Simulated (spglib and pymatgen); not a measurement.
# EuSeO4 in P2₁/c

Space group P2₁/c (No. 14); a = 6.846 Å, b = 7.309 Å, c = 8.597 Å, α = γ = 90.00°, β = 126.93°

| atom | site | symmetry | x | y | z |
|---|---|---|---|---|---|
| Eu | 4e | 1 | 0.1782 | 0.6545 | 0.2791 |
| Se | 4e | 1 | 0.3114 | 0.1636 | 0.1955 |
| O | 4e | 1 | 0.3366 | 0.1086 | 0.0201 |
| O | 4e | 1 | 0.1165 | 0.3400 | 0.1137 |
| O | 4e | 1 | 0.5976 | 0.2122 | 0.3813 |
| O | 4e | 1 | 0.1870 | 0.0007 | 0.2460 |

**Question.** List all atoms of the conventional cell.

**Answer.** 24 atoms, in fractional coordinates:

| atom | x | y | z |
|---|---|---|---|
| Eu | 0.1782 | 0.6545 | 0.2791 |
| Eu | 0.1782 | 0.8455 | 0.7791 |
| Eu | 0.8218 | 0.1545 | 0.2209 |
| Eu | 0.8218 | 0.3455 | 0.7209 |
| Se | 0.3114 | 0.1636 | 0.1955 |
| Se | 0.3114 | 0.3364 | 0.6955 |
| Se | 0.6886 | 0.6636 | 0.3045 |
| Se | 0.6886 | 0.8364 | 0.8045 |
| O | 0.3366 | 0.1086 | 0.0201 |
| O | 0.3366 | 0.3914 | 0.5201 |
| O | 0.6634 | 0.6086 | 0.4799 |
| O | 0.6634 | 0.8914 | 0.9799 |
| O | 0.1165 | 0.1600 | 0.6137 |
| O | 0.1165 | 0.3400 | 0.1137 |
| O | 0.8835 | 0.6600 | 0.8863 |
| O | 0.8835 | 0.8400 | 0.3863 |
| O | 0.4024 | 0.7122 | 0.1187 |
| O | 0.4024 | 0.7878 | 0.6187 |
| O | 0.5976 | 0.2122 | 0.3813 |
| O | 0.5976 | 0.2878 | 0.8813 |
| O | 0.1870 | 0.0007 | 0.2460 |
| O | 0.1870 | 0.4993 | 0.7460 |
| O | 0.8130 | 0.5007 | 0.2540 |
| O | 0.8130 | 0.9993 | 0.7540 |

The structure is the DFT-relaxed one (GGA, GGA+U or r2SCAN) of Materials Project entry mp-769334. (spglib and pymatgen; tolerance 0.01 Å.)
